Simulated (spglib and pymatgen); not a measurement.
Film: Cs2H4Pt, P4₂/mnm (No. 136), a = b = 6.1908 Å, c = 8.8520 Å, α = β = γ = 90.00°.

Substrate: InP, F-43m (No. 216), a = b = c = 5.9039 Å, α = β = γ = 90.00°; face (111).

How well do low-index faces of Cs2H4Pt match InP (111)? Give a small common cell within about 3 % in length and 1 % in angle.

Several could match; the one computed here: lattice matching after Zur and McGill, cells up to 250 Å², about 3 % in length and 1 % in angle, strain as put on the film; geometry alone, chemistry at the interface ignored.

```tsv
film face	film meshes	substrate meshes	area (Å²)	side 1 (Å)	side 2 (Å)	angle (°)	strain 1 (%)	strain 2 (%)
(001)	6	15	226.4	12.52	19.13	70.9	+1.2	-2.3
(100)	4	15	226.4	12.52	19.13	70.9	+1.2	+2.0
(110)	none	–	–	–	–	–	–	–
(101)	2	9	135.8	12.52	12.52	60.0	+1.2	+0.6
```

InP: Coordinates from mp-20351 of the Materials Project (computed, not measured).

Coordinates from mp-643010 of the Materials Project (computed, not measured). (spglib and pymatgen; tolerance 0.01 Å.)
